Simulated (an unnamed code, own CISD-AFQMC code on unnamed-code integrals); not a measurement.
CHNO, SMILES `N=C=O` (charge 0, multiplicity 1).

Cartesian coordinates (Å):
```xyz
4

N     -0.6696     0.3044    -0.2564
C      0.4902     0.0353    -0.0507
O      1.6355    -0.1065     0.0739
H     -1.4562    -0.2332     0.0610
```
Charge 0, multiplicity 1.

Frozen-core energies in cc-pVTZ from the unnamed code at a geometry from PBE0-D3(BJ)/def2-TZVP; the HF reference has <S^2> = 0.00 and the T1 diagnostic is 0.018.

```tsv
level	energy (Ha)	difference from CCSDT(Q) (mHa)
HF	-167.82982	604.38
MP2	-168.40648	27.72
CCSD	-168.40378	30.42
CCSD(T)	-168.43231	1.88
CCSDT	-168.43225	1.95
phaseless AFQMC, CISD trial (own CISD-AFQMC code on the unnamed code integrals; ±0.40 mHa)	-168.43386	0.34
CCSDT(Q)	-168.43420	0.00
```
